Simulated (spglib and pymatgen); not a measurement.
Space group Fm-3m (No. 225); a = 10.490 Å, b = 10.490 Å, c = 10.490 Å, α = 90.00°, β = 90.00°, γ = 90.00°

| atom | site | symmetry | x | y | z |
|---|---|---|---|---|---|
| Ni | 48h | m.m2 | 0.0000 | 0.1680 | 0.1680 |
| Ni | 32f | .3m | 0.3843 | 0.3843 | 0.3843 |
| Ni | 4a | m-3m | 0.0000 | 0.0000 | 0.0000 |
| B | 24e | 4m.m | 0.0000 | 0.0000 | 0.2719 |
| Sb | 8c | -43m | 0.2500 | 0.2500 | 0.2500 |

Primitive lattice vectors (Å):
```
0.0000  5.2449  5.2449
5.2449  0.0000  5.2449
5.2449  5.2449  0.0000
```

Compute the reciprocal basis b1, b2, b3 (a_i·b_j = 2π δ_ij).

rows in 1/Å:
```
-0.5990   0.5990   0.5990
 0.5990  -0.5990   0.5990
 0.5990   0.5990  -0.5990
```

Zone volume 0.8596 Å⁻³.

How many irreducible k-points remain of a Γ-centred 6×6×6 mesh, with time reversal?

16 of 216.

The structure is the DFT-relaxed one (GGA, GGA+U or r2SCAN) of Materials Project entry mp-10123. Worked out with spglib and pymatgen to 0.01 Å.
